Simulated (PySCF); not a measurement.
Gas-phase reaction: 2 SnH3Cl + 6 F ⇌ SnH2F2 + 4 HF + SnCl2

Method: PySCF energies plus ideal-gas RRHO corrections (1 bar). † marks an energy on the PBE0/def2-TZVP geometry and frequencies. MP2 and CCSD(T) freeze the core. Open shells (unrestricted): F (multiplicity 2, electronic degeneracy 6); the rest are closed-shell singlets. Spin-orbit splitting is ignored; it lowers the true energy and changes the entropy of F. B3LYP is the form with VWN-RPA correlation. Sn: scalar-relativistic def2 core potential, no spin-orbit coupling. SnH3Cl, SnH2F2: computed as isolated molecules; such fragments, hydroxides, amides, oligomers or adducts are transient or little studied in the gas. MP2 isn't extrapolated to the basis-set limit; its ΔH°(298 K) is -2122.2 kJ in def2-SVP and -2325.6 kJ in def2-TZVPP. CCSD(T) isn't extrapolated to the basis-set limit; its ΔH°(298 K) is -1967.8 kJ in def2-SVP and -2137.2 kJ in def2-TZVPP. The harmonic model lacks anharmonicity and excited electronic states, which grow with temperature; levels with a mode under 35 cm⁻¹ are left out. Soft modes under 120 cm⁻¹ make the harmonic entropy rough for SnCl2.

```json
[
 {"level": "B3LYP/def2-TZVP†", "ΔE electronic, kJ": "-2197", "ΔH°(298 K), kJ": "-2159", "ΔS°(298 K), J/K": "-222", "ΔG°(1800 K), kJ": "-1717"},
 {"level": "CCSD(T)/def2-TZVPP†", "ΔE electronic, kJ": "-2175", "ΔH°(298 K), kJ": "-2137", "ΔS°(298 K), J/K": "-222", "ΔG°(1800 K), kJ": "-1695"},
 {"level": "HF/def2-TZVP†", "ΔE electronic, kJ": "-1416", "ΔH°(298 K), kJ": "-1378", "ΔS°(298 K), J/K": "-222", "ΔG°(1800 K), kJ": "-936"},
 {"level": "M06-2X/def2-TZVP†", "ΔE electronic, kJ": "-2240", "ΔH°(298 K), kJ": "-2202", "ΔS°(298 K), J/K": "-222", "ΔG°(1800 K), kJ": "-1760"},
 {"level": "MP2/def2-TZVPP†", "ΔE electronic, kJ": "-2363", "ΔH°(298 K), kJ": "-2326", "ΔS°(298 K), J/K": "-222", "ΔG°(1800 K), kJ": "-1884"}
]
```
ΔH° is lowest at MP2/def2-TZVPP† and highest at HF/def2-TZVP†. No reference value is set beside these.
